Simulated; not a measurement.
Eu, multiplicity 8 (core potentials on Eu). Base run: the program with PBE/def2-TZVP.

Here is a job for the program.
Input for the program:
```yaml
crystal:
  periodic: [false, false, false]
  atoms:
    - {symbol: Eu, position_ang: [0.00000000, 0.00000000, 0.00000000]}
basis:
  gaussian:
    orbitals: def2-TZVP
hamiltonian:
  xc: pbe
magnetization: {spin_polarized: true, initial_magnetization: 7}
```

Variants of this job, named by their change:

| change | basis functions | E (Eh) |
|---|---|---|
| base | 92 | -710.42696 |
| basis = ANO-RCC-VDZP; relativity = none | 68 | -9723.14986 |
| basis = Sapporo-DKH3-DZP-2012; relativity = none | 97 | -9756.98923 |
| basis = jorge-DZP-DKH; relativity = spin-free X2C; nucleus = Gaussian | 71 | -10832.97244 |
| basis = ANO-RCC-VDZP; relativity = spin-free X2C; nucleus = Gaussian | 68 | -10842.96844 |
| basis = Sapporo-DKH3-DZP-2012; relativity = spin-free X2C | 97 | -10843.38645 |
| basis = jorge-DZP-DKH; relativity = none | 71 | -9780.32986 |
| basis = ANO-RCC-VDZP; relativity = spin-free X2C | 68 | -10843.70153 |
| basis = jorge-DZP-DKH; relativity = spin-free X2C | 71 | -10833.56110 |
| basis = Sapporo-DKH3-DZP-2012; relativity = spin-free X2C; nucleus = Gaussian | 97 | -10842.76607 |

Absolute energies of different levels of theory aren't comparable as measures of quality.

The program warned in this series: the basis is contracted for relativity, which the run leaves out.

Basis sets contracted for a relativistic Hamiltonian are a mismatch without it, so the rows without relativity aren't non-relativistic limits. No row has spin-orbit coupling; sets with core potentials leave out the core electrons.
